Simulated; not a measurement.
Space group I4/mmm (No. 139); a = b = 3.169 Å, c = 8.320 Å, α = β = γ = 90.00°

```tsv
atom	site	symmetry	x	y	z
Ti	2a	4/mmm	0.0000	0.0000	0.0000
Si	4e	4mm	0.0000	0.0000	0.3277
```

**Question.** Decompose the zone-centre vibrations into irreducible representations and say which are IR or Raman active.

**Answer.** Point group 4/mmm, 3 atoms in the primitive cell, 9 modes. Γ = A1g + Eg + 2A2u + 2Eu. Acoustic: A2u + Eu. IR active: A2u + Eu. Raman active: A1g + Eg. Silent: none. (Labels as in phonopy's character tables, standard setting.)

The structure was relaxed: PBEsol, not spin-polarised, no dispersion term. These elements were put into this structure type; it need not be a real phase. By spglib and pymatgen, symprec 0.01 Å.
